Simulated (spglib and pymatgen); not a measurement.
Space group Pnma (No. 62); a = 13.8032 Å, b = 5.4424 Å, c = 10.7833 Å, α = β = γ = 90.00°

| atom | site | symmetry | x | y | z |
|---|---|---|---|---|---|
| K | 4c | .m. | 0.3188 | 0.2500 | 0.3702 |
| Hg | 4c | .m. | 0.0474 | 0.2500 | 0.3606 |
| Hg | 4c | .m. | 0.0920 | 0.2500 | 0.6437 |
| Hg | 4c | .m. | 0.1411 | 0.2500 | 0.1041 |
| Hg | 4c | .m. | 0.1950 | 0.7500 | 0.2338 |
| Hg | 4c | .m. | 0.3487 | 0.2500 | 0.0063 |
| Hg | 4c | .m. | 0.0019 | 0.2500 | 0.8955 |

Question: Generate every atomic position in the conventional cell.

Answer: 28 atoms, in fractional coordinates:

```json
[
 {"atom": "K", "x": "0.1812", "y": "0.7500", "z": "0.8702"},
 {"atom": "K", "x": "0.3188", "y": "0.2500", "z": "0.3702"},
 {"atom": "K", "x": "0.6812", "y": "0.7500", "z": "0.6298"},
 {"atom": "K", "x": "0.8188", "y": "0.2500", "z": "0.1298"},
 {"atom": "Hg", "x": "0.0474", "y": "0.2500", "z": "0.3606"},
 {"atom": "Hg", "x": "0.4526", "y": "0.7500", "z": "0.8606"},
 {"atom": "Hg", "x": "0.5474", "y": "0.2500", "z": "0.1394"},
 {"atom": "Hg", "x": "0.9526", "y": "0.7500", "z": "0.6394"},
 {"atom": "Hg", "x": "0.0920", "y": "0.2500", "z": "0.6437"},
 {"atom": "Hg", "x": "0.4080", "y": "0.7500", "z": "0.1437"},
 {"atom": "Hg", "x": "0.5920", "y": "0.2500", "z": "0.8563"},
 {"atom": "Hg", "x": "0.9080", "y": "0.7500", "z": "0.3563"},
 {"atom": "Hg", "x": "0.1411", "y": "0.2500", "z": "0.1041"},
 {"atom": "Hg", "x": "0.3589", "y": "0.7500", "z": "0.6041"},
 {"atom": "Hg", "x": "0.6411", "y": "0.2500", "z": "0.3959"},
 {"atom": "Hg", "x": "0.8589", "y": "0.7500", "z": "0.8959"},
 {"atom": "Hg", "x": "0.1950", "y": "0.7500", "z": "0.2338"},
 {"atom": "Hg", "x": "0.3050", "y": "0.2500", "z": "0.7338"},
 {"atom": "Hg", "x": "0.6950", "y": "0.7500", "z": "0.2662"},
 {"atom": "Hg", "x": "0.8050", "y": "0.2500", "z": "0.7662"},
 {"atom": "Hg", "x": "0.1513", "y": "0.7500", "z": "0.5063"},
 {"atom": "Hg", "x": "0.3487", "y": "0.2500", "z": "0.0063"},
 {"atom": "Hg", "x": "0.6513", "y": "0.7500", "z": "0.9937"},
 {"atom": "Hg", "x": "0.8487", "y": "0.2500", "z": "0.4937"},
 {"atom": "Hg", "x": "0.0019", "y": "0.2500", "z": "0.8955"},
 {"atom": "Hg", "x": "0.4981", "y": "0.7500", "z": "0.3955"},
 {"atom": "Hg", "x": "0.5019", "y": "0.2500", "z": "0.6045"},
 {"atom": "Hg", "x": "0.9981", "y": "0.7500", "z": "0.1045"}
]
```

The structure is the DFT-relaxed one (GGA, GGA+U or r2SCAN) of Materials Project entry mp-1193208. (spglib and pymatgen; tolerance 0.01 Å.)
